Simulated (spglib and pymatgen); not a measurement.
Simulated powder pattern, Fe Kα, λ = 1.93735 Å (kinematic, ideal powder, no thermal factors, no anomalous dispersion; the 14 strongest lines at most, above 1 %, up to 2θ = 90°):

```json
[
 {"2θ (°)": "11.24", "I/Imax (%)": "7.1"},
 {"2θ (°)": "30.51", "I/Imax (%)": "31"},
 {"2θ (°)": "36.48", "I/Imax (%)": "12"},
 {"2θ (°)": "40.41", "I/Imax (%)": "6.9"},
 {"2θ (°)": "44.92", "I/Imax (%)": "39"},
 {"2θ (°)": "46.12", "I/Imax (%)": "14"},
 {"2θ (°)": "46.78", "I/Imax (%)": "100"},
 {"2θ (°)": "58.47", "I/Imax (%)": "36"},
 {"2θ (°)": "66.34", "I/Imax (%)": "20"},
 {"2θ (°)": "67.39", "I/Imax (%)": "8.0"},
 {"2θ (°)": "76.64", "I/Imax (%)": "18"},
 {"2θ (°)": "77.52", "I/Imax (%)": "13"},
 {"2θ (°)": "85.92", "I/Imax (%)": "11"},
 {"2θ (°)": "87.37", "I/Imax (%)": "13"}
]
```

Q: To which candidate does the pattern belong?
A. Yb(ZnAs)2, P-3m1 (No. 164), a = b = 4.1836 Å, c = 6.9650 Å, α = β = 90.00°, γ = 120.00°
B. YbCuAs2, P4/nmm, origin choice 1 (No. 129), a = b = 3.9668 Å, c = 9.8922 Å, α = β = γ = 90.00°
C. YbCuSb, P6₃mc (No. 186), a = b = 4.5066 Å, c = 7.4550 Å, α = β = 90.00°, γ = 120.00°
D. YbCu4Ni, F-43m (No. 216), a = b = c = 6.8945 Å, α = β = γ = 90.00°

A: B, YbCuAs2, P4/nmm, origin choice 1 (No. 129), a = b = 3.9668 Å, c = 9.8922 Å, α = β = γ = 90.00°

Other candidates: YbCu4Ni, DFT-relaxed, Materials Project mp-1077341; YbCuSb, DFT-relaxed, Materials Project mp-11701; Yb(ZnAs)2, DFT-relaxed, Materials Project mp-10314.

Coordinates from mp-542132 of the Materials Project (computed, not measured). Analysis: spglib and pymatgen, 0.01 Å.
